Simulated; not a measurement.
This concerns the energy of one form of EuTiO3 over another. The value is E(A) − E(B), in meV per atom.

A: EuTiO3 (I4/mcm), 10 atoms in the cell; this is a cell whose start was taken from, or built on, an entry of a structure database, and that this text hasn't matched to a measured one; metallic (partly filled levels) with PBE; spin state with PBE: parallel moments, net moment 13.7 μB a cell, k-point mesh 8×8×8 on the run's own vectors.
```yaml
crystal:
  lattice:
    - [5.50656, 0.00000, 0.00000]
    - [0.00000, 5.50656, 0.00000]
    - [-2.75328, -2.75328, 3.96218]
  atoms:
    - { symbol: Eu, position: [0.75000, 0.25000, 0.50000] }
    - { symbol: Eu, position: [0.25000, 0.75000, 0.50000] }
    - { symbol: Ti, position: [0.00000, 0.00000, 0.00000] }
    - { symbol: Ti, position: [0.50000, 0.50000, 0.00000] }
    - { symbol: O, position: [0.75000, 0.75000, 0.50000] }
    - { symbol: O, position: [0.25000, 0.25000, 0.50000] }
    - { symbol: O, position: [0.79657, 0.70343, 0.00000] }
    - { symbol: O, position: [0.20343, 0.29657, 0.00000] }
    - { symbol: O, position: [0.29657, 0.79657, 0.00000] }
    - { symbol: O, position: [0.70343, 0.20343, 0.00000] }
```

B: EuTiO3 (cubic perovskite, Pm-3m), 10 atoms in the cell; metallic (partly filled levels) with PBE; spin state with PBE: moments up on 1 and down on 1 atoms, net moment 0.0 μB a cell, k-point mesh 8×8×8 on the run's own vectors.
```
CELL_PARAMETERS angstrom
      0.00000     3.92592     3.92592
      3.92592     0.00000     3.92592
      3.92592     3.92592     0.00000
ATOMIC_POSITIONS crystal
  Eu 0.00000 0.00000 0.00000
  Ti 0.25000 0.25000 0.25000
  O  0.00000 0.50000 0.00000
  O  0.00000 0.00000 0.50000
  O  0.50000 0.00000 0.00000
  Eu 0.50000 0.50000 0.50000
  Ti 0.75000 0.75000 0.75000
  O  0.50000 0.00000 0.50000
  O  0.50000 0.50000 0.00000
  O  0.00000 0.50000 0.50000
```
Directions of the spins with PBE, in the order of the atoms (0 for none): + 0 0 0 0 - 0 0 0 0.

All numbers come from an electronic-structure code, plane waves with PAW, the program's default PAW set, cutoff 420 eV, 500 eV for r2SCAN. The structures are at rest with PBE; other levels are single points on them. Neutral cells; Fermi-Dirac smearing of at most 0.05 eV in the solids, energies taken to zero width. The lattices are those relaxed with PBE, so at other levels the solids can be strained, which adds to the spread. A dispersion term (D3(BJ), or D4 for r2SCAN) was computed beside these levels and is taken off wherever the name lacks it. The PAW files were made for PBE and serve at the other functionals too. Space groups of crystals are read within 0.01 Å. Static lattices, no vibrational contributions. Cells are local rest points, mostly with their start's symmetry. Spin-orbit coupling is left out. Runs with 4f elements can settle in higher electronic states, so these values are less sure. Spin states are those reached from the starting moments, not proven ground states. Where moments are parallel, another order may lie lower. The spin orders are those of the cells' starts and needn't be alike or lowest, so part of the difference is magnetic.

Levels: LDA, PBEsol, r2SCAN, r2SCAN+D4.

Problem. Which lies lower at each level?

Solution. EuTiO3 (I4/mcm) (A): LDA (-25), PBEsol (-21), r2SCAN (-12), r2SCAN+D4 (-13) (values in meV/atom; within 4 meV/atom of zero counts as too close to call). The levels shown span 13 meV/atom, from LDA (-25) to r2SCAN (-12).
